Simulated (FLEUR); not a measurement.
Convergence series on Zn (C2/m, 3 atoms in the cell)

```cif
data_Zn3
_chemical_formula_sum 'Zn3'
_space_group_name_H-M_alt 'P 1'
_space_group_IT_number 1
_cell_length_a 2.61854
_cell_length_b 2.61854
_cell_length_c 7.47192
_cell_angle_alpha 100.633
_cell_angle_beta 100.633
_cell_angle_gamma 59.960
loop_
_space_group_symop_operation_xyz
  'x, y, z'
loop_
_atom_site_label
_atom_site_type_symbol
_atom_site_fract_x
_atom_site_fract_y
_atom_site_fract_z
_atom_site_occupancy
Zn1 Zn 0.00000 0.00000 0.00000 1
Zn2 Zn 0.22198 0.22198 0.66550 1
Zn3 Zn 0.77802 0.77802 0.33450 1
```

Computed with PBEsol, all-electron FLAPW (FLEUR), scalar-relativistic valence.

The starting cell comes from a database of computed structures (which also holds hypothetical and non-ambient phases and stackings), without a prior relaxation at this level. Values depend on the basis (sphere radii, cutoffs, local orbitals), which need not be converged.

Held fixed: Kmax = 4.3 1/bohr; GmaxXC = 17.2 1/bohr; xcFunctional = PBEs; jspins = 1; l_soc = F; mode = hist; fermiSmearingEnergy = 0.00367493 Htr; Gmax = 17.2 1/bohr; numbands = 0; maxIterBroyd = 15; imix = Anderson; alpha = 0.05; precondParam = 0; minDistance = 1e-05 me/bohr^3; ctail = T; kcrel = 0; coretail_lmax = 0; theta = 0. Moved along with it: kpt_gamma.

ΔF is the free energy per atom less that of the last row (10 10 3).

These are the values that this program gave, and no reference: the default basis lacks the next d shell.

| kpt_div | ΔF (meV/atom) | largest force (eV/Å) | k-points | basis size | rough core time (s) |
|---|---|---|---|---|---|
| 1 1 1 | -8547.4 | 0.100 | 1 | 397 | 40 |
| 3 3 1 | 161.0 | 0.020 | 4 | 399 | 60 |
| 4 4 1 | -133.7 | 0.089 | 7 | 399 | 70 |
| 4 4 2 | -80.4 | 0.020 | 14 | 402 | 80 |
| 6 6 2 | 33.8 | 0.018 | 26 | 403 | 100 |
| 7 7 2 | -24.2 | 0.009 | 32 | 404 | 100 |
| 7 7 3 | -10.9 | 0.005 | 44 | 404 | 200 |
| 8 8 3 | 27.1 | 0.012 | 57 | 404 | 200 |
| 10 10 3 | 0.00 | 0.006 | 86 | 407 | 300 |

Energy within 2 meV/atom of the last row: only the last setting itself: the one before it still differs by 27 meV/atom, so the series does not show convergence to this tolerance.
